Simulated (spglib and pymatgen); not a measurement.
Space group P6₃/mmc (No. 194); a = b = 6.1653 Å, c = 5.7501 Å, α = β = 90.00°, γ = 120.00°

```csv
atom,site,symmetry,x,y,z
Nd,2d,-6m2,0.6667,0.3333,0.2500
Cr,2a,-3m.,0.0000,0.0000,0.0000
Ge,6h,mm2,0.1924,0.3847,0.2500
```

Question: Decompose the zone-centre vibrations into irreducible representations and say which are IR or Raman active.

Answer: Point group 6/mmm, 10 atoms in the primitive cell, 30 modes. Γ = A1g + A2g + 2B1g + E1g + 3E2g + 3A2u + B1u + 2B2u + 4E1u + 2E2u. Acoustic: A2u + E1u. IR active: 2A2u + 3E1u. Raman active: A1g + E1g + 3E2g. Silent: A2g + 2B1g + B1u + 2B2u + 2E2u. (Labels as in phonopy's character tables, standard setting.)

Coordinates from mp-13008 of the Materials Project (computed, not measured). Analysis: spglib and pymatgen, 0.01 Å.
